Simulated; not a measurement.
Input (B3LYP-D3(BJ)/def2-TZVP):

Input for the program:
```yaml
crystal:
  periodic: [false, false, false]
  atoms:
    - {symbol: Si, position_ang: [-1.06488950, -0.03008857, 0.17411928]}
    - {symbol: Si, position_ang: [1.06488950, 0.03008857, -0.17411928]}
    - {symbol: H, position_ang: [-1.88454236, 1.15411193, -0.15952218]}
    - {symbol: H, position_ang: [-1.79365722, -1.30036191, -0.02782494]}
    - {symbol: H, position_ang: [1.88454236, -1.15411193, 0.15952218]}
    - {symbol: H, position_ang: [1.79365722, 1.30036191, 0.02782494]}
basis:
  gaussian:
    orbitals: def2-TZVP
hamiltonian:
  xc: b3lyp
  dispersion: d3bj
phonons: {temperatures: {t_min: 298.15, t_max: 298.15, t_step: 100}}
```

Output:

```
Functional definition: B3LYP
integrals: 0.02 GiB planned
698 factors; their error is unknown
mean field: 0.26 GiB planned
mean field evaluation 1: about -15819.4448 eV, gradient 1.3e1 eV
mean field evaluation 2: about -15819.8850 eV, gradient 8.1e0 eV
mean field evaluation 4: about -15820.1067 eV, gradient 1.8e-1 eV
mean field evaluation 8: about -15820.1583 eV, gradient 1.0e-1 eV
mean field evaluation 16: about -15820.1583 eV, gradient 3.9e-6 eV
mean field -15820.15828767 eV, -581.3800937836 hartree, gradient 3.0e-6 eV, S^2 0.000000; 0 other end points of the search recorded, 0 dependent functions left out
the calculation of the forces begins
reference -15820.15853100 eV, -581.3801027258 hartree; 16, 16 occupied and 82, 82 virtual orbitals, 698 factors
these checks for a lower state are left out or cut short: stability, starts, cluster_reference, orbital_swaps, neighbouring_geometries, increment
integrals: 0.02 GiB planned
698 factors; their error is unknown
mean field: 0.26 GiB planned
mean field -15820.15827808 eV, -581.3800934311 hartree, gradient 1.6e-6 eV, S^2 0.000000; 0 other end points of the search recorded, 0 dependent functions left out
the calculation of the forces begins
reference -15820.15852147 eV, -581.3801023755 hartree; 16, 16 occupied and 82, 82 virtual orbitals, 698 factors
these checks for a lower state are left out or cut short: stability, starts, cluster_reference, orbital_swaps, neighbouring_geometries, increment
integrals: 0.02 GiB planned
698 factors; their error is unknown
mean field: 0.26 GiB planned
mean field -15820.15828042 eV, -581.3800935170 hartree, gradient 1.7e-6 eV, S^2 0.000000; 0 other end points of the search recorded, 0 dependent functions left out
the calculation of the forces begins
reference -15820.15852369 eV, -581.3801024569 hartree; 16, 16 occupied and 82, 82 virtual orbitals, 698 factors
these checks for a lower state are left out or cut short: stability, starts, cluster_reference, orbital_swaps, neighbouring_geometries, increment
integrals: 0.02 GiB planned
698 factors; their error is unknown
mean field: 0.26 GiB planned
mean field evaluation 32: about -15820.1065 eV, gradient 1.4e-1 eV
mean field -15820.15815790 eV, -581.3800890144 hartree, gradient 2.6e-6 eV, S^2 0.000000; 0 other end points of the search recorded, 0 dependent functions left out
the calculation of the forces begins
reference -15820.15840126 eV, -581.3800979578 hartree; 16, 16 occupied and 82, 82 virtual orbitals, 698 factors
these checks for a lower state are left out or cut short: stability, starts, cluster_reference, orbital_swaps, neighbouring_geometries, increment
integrals: 0.02 GiB planned
698 factors; their error is unknown
mean field: 0.26 GiB planned
mean field -15820.15823834 eV, -581.3800919706 hartree, gradient 2.6e-6 eV, S^2 0.000000; 0 other end points of the search recorded, 0 dependent functions left out
the calculation of the forces begins
reference -15820.15848163 eV, -581.3801009115 hartree; 16, 16 occupied and 82, 82 virtual orbitals, 698 factors
these checks for a lower state are left out or cut short: stability, starts, cluster_reference, orbital_swaps, neighbouring_geometries, increment
integrals: 0.02 GiB planned
698 factors; their error is unknown
mean field: 0.26 GiB planned
mean field -15820.15824348 eV, -581.3800921596 hartree, gradient 2.9e-6 eV, S^2 0.000000; 0 other end points of the search recorded, 0 dependent functions left out
the calculation of the forces begins
reference -15820.15848678 eV, -581.3801011005 hartree; 16, 16 occupied and 82, 82 virtual orbitals, 698 factors
these checks for a lower state are left out or cut short: stability, starts, cluster_reference, orbital_swaps, neighbouring_geometries, increment
integrals: 0.02 GiB planned
698 factors; their error is unknown
mean field: 0.26 GiB planned
mean field -15820.15828949 eV, -581.3800938503 hartree, gradient 9.5e-7 eV, S^2 0.000000; 0 other end points of the search recorded, 0 dependent functions left out
the calculation of the forces begins
reference -15820.15853285 eV, -581.3801027938 hartree; 16, 16 occupied and 82, 82 virtual orbitals, 698 factors
these checks for a lower state are left out or cut short: stability, starts, cluster_reference, orbital_swaps, neighbouring_geometries, increment
integrals: 0.02 GiB planned
698 factors; their error is unknown
mean field: 0.26 GiB planned
mean field -15820.15825610 eV, -581.3800926233 hartree, gradient 1.9e-6 eV, S^2 0.000000; 0 other end points of the search recorded, 0 dependent functions left out
the calculation of the forces begins
reference -15820.15849946 eV, -581.3801015665 hartree; 16, 16 occupied and 82, 82 virtual orbitals, 698 factors
these checks for a lower state are left out or cut short: stability, starts, cluster_reference, orbital_swaps, neighbouring_geometries, increment
integrals: 0.02 GiB planned
698 factors; their error is unknown
mean field: 0.26 GiB planned
mean field evaluation 64: about -15820.1582 eV, gradient 1.1e-5 eV
mean field -15820.15824207 eV, -581.3800921076 hartree, gradient 2.4e-6 eV, S^2 0.000000; 0 other end points of the search recorded, 0 dependent functions left out
the calculation of the forces begins
reference -15820.15848537 eV, -581.3801010486 hartree; 16, 16 occupied and 82, 82 virtual orbitals, 698 factors
these checks for a lower state are left out or cut short: stability, starts, cluster_reference, orbital_swaps, neighbouring_geometries, increment
integrals: 0.02 GiB planned
698 factors; their error is unknown
mean field: 0.26 GiB planned
mean field -15820.15828465 eV, -581.3800936726 hartree, gradient 7.8e-7 eV, S^2 0.000000; 0 other end points of the search recorded, 0 dependent functions left out
the calculation of the forces begins
reference -15820.15852796 eV, -581.3801026139 hartree; 16, 16 occupied and 82, 82 virtual orbitals, 698 factors
these checks for a lower state are left out or cut short: stability, starts, cluster_reference, orbital_swaps, neighbouring_geometries, increment
integrals: 0.02 GiB planned
698 factors; their error is unknown
mean field: 0.26 GiB planned
mean field -15820.15828176 eV, -581.3800935664 hartree, gradient 1.9e-6 eV, S^2 0.000000; 0 other end points of the search recorded, 0 dependent functions left out
the calculation of the forces begins
reference -15820.15852512 eV, -581.3801025094 hartree; 16, 16 occupied and 82, 82 virtual orbitals, 698 factors
Total energy: -15820.38799983 eV, -581.3885355497 hartree
Atom 0 at    -1.064890    -0.030089     0.174119 Å, force     0.000138     0.000005    -0.000005 eV/Å
Atom 1 at     1.064890     0.030089    -0.174119 Å, force    -0.000138    -0.000005     0.000005 eV/Å
Atom 2 at    -1.884542     1.154112    -0.159522 Å, force    -0.000117     0.000103    -0.000017 eV/Å
Atom 3 at    -1.793657    -1.300362    -0.027825 Å, force    -0.000109    -0.000113    -0.000005 eV/Å
Atom 4 at     1.884542    -1.154112     0.159522 Å, force     0.000117    -0.000103     0.000017 eV/Å
Atom 5 at     1.793657     1.300362     0.027825 Å, force     0.000109     0.000113     0.000005 eV/Å
Dipole moment:    -0.000000     0.000000     0.000000 e Å
Vibrations: 293.66 346.84 455.81 527.85 570.03 611.26 917.01 956.56 2233.34 2237.99 2254.62 2265.41 cm⁻¹, zero-point energy 0.847454 eV
```
